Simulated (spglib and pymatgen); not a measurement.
Space group I-4 (No. 82); a = 9.1258 Å, b = 9.1258 Å, c = 10.3424 Å, α = 90.00°, β = 90.00°, γ = 90.00°

```csv
atom,site,symmetry,x,y,z
K,8g,1,0.4589,0.2449,0.1335
H,8g,1,0.2341,0.4639,0.1321
H,8g,1,0.0998,0.2367,0.2831
P,8g,1,0.0716,0.2198,0.0002
O,8g,1,0.1600,0.2780,0.1121
O,8g,1,0.6812,0.0369,0.1107
O,8g,1,0.0762,0.8494,0.0633
O,8g,1,0.0532,0.2051,0.3644
```

Primitive lattice vectors (Å):
```
-4.5629   4.5629   5.1712
 4.5629  -4.5629   5.1712
 4.5629   4.5629  -5.1712
```

Task: Compute the reciprocal basis b1, b2, b3 (a_i·b_j = 2π δ_ij).

Result: rows in 1/Å:
```
0.0000  0.6885  0.6075
0.6885  0.0000  0.6075
0.6885  0.6885  0.0000
```

Zone volume 0.5760 Å⁻³.

Task: Reduce the Γ-centred 4×4×4 Monkhorst–Pack mesh by symmetry and time reversal: how many points are left?

Result: 14 of 64.

The structure is the DFT-relaxed one (GGA, GGA+U or r2SCAN) of Materials Project entry mp-695799. Analysis: spglib and pymatgen, 0.01 Å.
